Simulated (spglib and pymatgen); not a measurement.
Simulated powder pattern, Cu Kα, λ = 1.54184 Å (kinematic, ideal powder, no thermal factors, no anomalous dispersion; the 14 strongest lines at most, above 1 %, up to 2θ = 90°):

```tsv
2θ (°)	I/Imax (%)
26.76	42
29.13	59
33.81	100
35.50	27
35.75	45
42.44	52
46.96	76
59.11	18
60.22	31
64.64	25
65.14	13
78.70	15
84.09	13
87.28	12
```

Problem. To which candidate does the pattern belong?
(A) CaSi2, P-3m1 (No. 164), a = b = 3.8844 Å, c = 4.9177 Å, α = β = 90.00°, γ = 120.00°
(B) Ca5Si3, I4/mcm (No. 140), a = b = 7.6538 Å, c = 14.7756 Å, α = β = γ = 90.00°
(C) CaSi2, R-3m, hexagonal axes (No. 166), a = b = 3.8696 Å, c = 30.3478 Å, α = β = 90.00°, γ = 120.00°
(D) Si2W, I4/mmm (No. 139), a = b = 3.2147 Å, c = 7.8021 Å, α = β = γ = 90.00°

Solution. C, CaSi2, R-3m, hexagonal axes (No. 166), a = b = 3.8696 Å, c = 30.3478 Å, α = β = 90.00°, γ = 120.00°

Other candidates: Ca5Si3, DFT-relaxed, Materials Project mp-793; CaSi2, DFT-relaxed, Materials Project mp-8372; Si2W, DFT-relaxed, Materials Project mp-1620.

Coordinates from mp-2699 of the Materials Project (computed, not measured). By spglib and pymatgen, symprec 0.01 Å.
